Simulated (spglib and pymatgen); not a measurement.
**NiGePd in P4/nmm**

Space group P4/nmm, origin choice 1 (No. 129); a = b = 3.6095 Å, c = 6.2163 Å, α = β = γ = 90.00°

| atom | site | symmetry | x | y | z |
|---|---|---|---|---|---|
| Ni | 2a | -4m2 | 0.0000 | 0.0000 | 0.0000 |
| Ge | 2c | 4mm | 0.5000 | 0.0000 | 0.2440 |
| Pd | 2c | 4mm | 0.0000 | 0.5000 | 0.3603 |

Question: List all atoms of the conventional cell.

Answer: 6 atoms, in fractional coordinates:

```tsv
atom	x	y	z
Ni	0.0000	0.0000	0.0000
Ni	0.5000	0.5000	0.0000
Ge	0.0000	0.5000	0.7560
Ge	0.5000	0.0000	0.2440
Pd	0.0000	0.5000	0.3603
Pd	0.5000	0.0000	0.6397
```

The structure is the DFT-relaxed one (GGA, GGA+U or r2SCAN) of Materials Project entry mp-3274. Worked out with spglib and pymatgen to 0.01 Å.
